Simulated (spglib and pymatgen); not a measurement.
## La₅Pb₃C: one structure

La₅Pb₃C: hexagonal, a = 9.7227 Å, b = 9.7227 Å, c = 6.8633 Å, α = 90.00°, β = 90.00°, γ = 120.00°.

### Question
Give the spacings of the planes (130) and (-1 0 1) and the angle between them.

### Answer
d(130) = 2.335 Å, d(-1 0 1) = 5.320 Å, angle between normals 116.0°; both lie in the zone [3 -1 3].

### Question
Give the spacings of the planes (3 0 -1) and (011) and the angle between them.

### Answer
d(3 0 -1) = 2.598 Å, d(011) = 5.320 Å, angle between normals 90.1°; both lie in the zone [1 -3 3].

### Question
Give the spacings of the planes (3 2 -2) and (231) and the angle between them.

### Answer
d(3 2 -2) = 1.683 Å, d(231) = 1.859 Å, angle between normals 46.9°; both lie in the zone [8 -7 5].

Coordinates from mp-1211573 of the Materials Project (computed, not measured). (spglib and pymatgen; tolerance 0.01 Å.)
